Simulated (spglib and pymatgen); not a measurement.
## Cd2Hg: a form to analyse

```yaml
crystal:
  lattice:
    - [-2.00902, 2.00902, 4.29087]
    - [2.00902, -2.00902, 4.29087]
    - [2.00902, 2.00902, -4.29087]
  atoms:
    - { symbol: Cd, position: [0.33421, 0.33421, 0.00000] }
    - { symbol: Cd, position: [0.66579, 0.66579, 0.00000] }
    - { symbol: Hg, position: [0.00000, 0.00000, 0.00000] }
```

Task: Give the reciprocal lattice vectors (with 2π) and the volume of the Brillouin zone.

Result: rows in 1/Å:
```
0.0000  1.5637  0.7322
1.5637  0.0000  0.7322
1.5637  1.5637  0.0000
```

Zone volume 3.581 Å⁻³.

Task: Reduce the Γ-centred 8×8×8 Monkhorst–Pack mesh by symmetry and time reversal: how many points are left?

Result: 59 of 512.

Structure: Materials Project mp-11299, relaxed with DFT. (spglib and pymatgen; tolerance 0.01 Å.)
